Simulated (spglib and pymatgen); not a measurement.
Space group P2₁/c (No. 14); a = 5.4016 Å, b = 11.7109 Å, c = 8.0045 Å, α = 90.00°, β = 112.75°, γ = 90.00°

```csv
atom,site,symmetry,x,y,z
Mg,4e,1,0.4496,0.4214,0.3233
V,4e,1,0.8135,0.3516,0.0289
Bi,4e,1,0.0586,0.0955,0.1756
O,4e,1,0.2477,0.5720,0.1717
O,4e,1,0.7034,0.4318,0.1739
O,4e,1,0.1513,0.3250,0.1371
O,4e,1,0.2412,0.4731,0.4855
O,4e,1,0.3247,0.7858,0.0157
```

Q: Treat the ions as point charges Mg +2, V +5, Bi +3, O -2: what are the Madelung potentials and the lattice sum per formula unit?

A: Ewald energy -322.59 eV per MgVBiO5 (-31125 kJ/mol). Potentials: Mg (4e) -28.74 V, V (4e) -51.04 V, Bi (4e) -28.76 V, O (4e at 0.248, 0.572, 0.172) 26.41 V, O (4e at 0.703, 0.432, 0.174) 26.12 V, O (4e at 0.151, 0.325, 0.137) 26.92 V, O (4e at 0.241, 0.473, 0.486) 18.00 V, O (4e at 0.325, 0.786, 0.016) 25.65 V (zero of potential: the cell average). This is the point-charge term alone, without repulsion, polarisation or covalency.

Coordinates from mp-561538 of the Materials Project (computed, not measured). (spglib and pymatgen; tolerance 0.01 Å.)
